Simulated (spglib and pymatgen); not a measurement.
```cif
data_Mo2Se20Ta8
_chemical_formula_sum 'Ta8 Mo2 Se20'
_space_group_name_H-M_alt 'Cm'
_space_group_IT_number 8
_space_group_name_Hall 'C -2y'
_cell_length_a 19.32185
_cell_length_b 3.44440
_cell_length_c 10.41490
_cell_angle_alpha 90.000
_cell_angle_beta 95.701
_cell_angle_gamma 90.000
loop_
_atom_site_label
_atom_site_type_symbol
_atom_site_symmetry_multiplicity
_atom_site_Wyckoff_symbol
_atom_site_fract_x
_atom_site_fract_y
_atom_site_fract_z
_atom_site_occupancy
Ta1 Ta 2 a 0.36862 0.50000 0.26764 1
Ta2 Ta 2 a 0.16524 0.50000 0.67674 1
Ta3 Ta 2 a 0.47430 0.00000 0.05767 1
Ta4 Ta 2 a 0.26743 0.00000 0.47047 1
Mo1 Mo 2 a 0.06734 0.00000 0.87250 1
Se1 Se 2 a 0.10437 0.50000 0.04950 1
Se2 Se 2 a 0.40096 0.00000 0.45103 1
Se3 Se 2 a 0.00098 0.00000 0.24652 1
Se4 Se 2 a 0.19923 0.00000 0.85620 1
Se5 Se 2 a 0.29931 0.50000 0.65421 1
Se6 Se 2 a 0.26840 0.00000 0.22023 1
Se7 Se 2 a 0.06728 0.00000 0.62581 1
Se8 Se 2 a 0.37158 0.50000 0.02025 1
Se9 Se 2 a 0.16733 0.50000 0.42474 1
Se10 Se 2 a 0.47028 0.00000 0.81488 1
```

Task: Compute the powder pattern for Co Kα radiation (λ = 1.79026 Å).

Result: Simulated powder pattern, Co Kα, λ = 1.79026 Å (kinematic, ideal powder, no thermal factors, no anomalous dispersion; the 30 strongest lines at most, above 1 %, up to 2θ = 90°):

| 2θ (°) | d (Å) | I/Imax (%) | hkl |
|---|---|---|---|
| 15.30 | 6.723 | 100 | (201) |
| 35.34 | 2.949 | 24 | (-3 1 1) |
| 35.36 | 2.947 | 11 | (-4 0 3) |
| 36.48 | 2.860 | 19 | (-1 1 2) |
| 36.54 | 2.855 | 8.7 | (-6 0 2) |
| 40.83 | 2.566 | 15 | (-2 0 4)+(312) |
| 40.84 | 2.566 | 31 | (510) |
| 43.82 | 2.399 | 37 | (113) |
| 43.91 | 2.394 | 19 | (-8 0 1) |
| 47.09 | 2.241 | 5.8 | (603)+(512) |
| 51.17 | 2.073 | 13 | (005) |
| 51.22 | 2.071 | 25 | (711) |
| 55.39 | 1.926 | 14 | (314) |
| 55.50 | 1.923 | 6.8 | (10 0 0) |
| 62.63 | 1.722 | 11 | (020) |
| 62.71 | 1.720 | 20 | (-7 1 4) |
| 64.36 | 1.681 | 9.7 | (804) |
| 64.83 | 1.670 | 3.8 | (912) |
| 64.90 | 1.668 | 5.2 | (221) |
| 64.95 | 1.667 | 4.8 | (-5 1 5) |
| 65.00 | 1.666 | 4.7 | (-9 1 3) |
| 69.91 | 1.562 | 3.5 | (515) |
| 74.02 | 1.487 | 2.8 | (-4 2 3) |
| 77.50 | 1.430 | 5.1 | (-2 2 4) |
| 79.62 | 1.398 | 7.1 | (-8 2 1) |
| 79.64 | 1.398 | 3.1 | (-6 0 7) |
| 81.92 | 1.366 | 4.7 | (623)+(-1 1 7) |
| 85.03 | 1.325 | 6.4 | (025) |
| 85.23 | 1.322 | 2.8 | (-14 0 3) |
| 88.50 | 1.283 | 4.1 | (10 2 0) |

Structure: Materials Project mp-1218047, relaxed with DFT. Worked out with spglib and pymatgen to 0.01 Å.
